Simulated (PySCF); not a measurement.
Gas-phase reaction: 3 Sn(CH₃)₄ ⇌ 3 SnH₄ + 2 CH₄ + 2 C₅H₈ (cyclic)

Method: PySCF energies plus ideal-gas RRHO corrections (1 bar). † marks an energy on the PBE0/def2-TZVP geometry and frequencies. CCSD(T) freezes the core. All species are closed-shell singlets. Sn: scalar-relativistic def2 core potential, no spin-orbit coupling. CCSD(T) isn't extrapolated to the basis-set limit.

```
level               ΔH°(298 K), kJ
------------------  --------------
CCSD(T)/def2-SVP†              284
HF/def2-TZVP†                  283
r2SCAN/def2-TZVP†       (withheld)
LDA/def2-TZVP†                 395
ωB97M-V/def2-TZVP†      (withheld)
```

Task: Some entries are withheld; supply them.

Result: 
- r2SCAN/def2-TZVP†, ΔH°(298 K), kJ: 421
- ωB97M-V/def2-TZVP†, ΔH°(298 K), kJ: 413
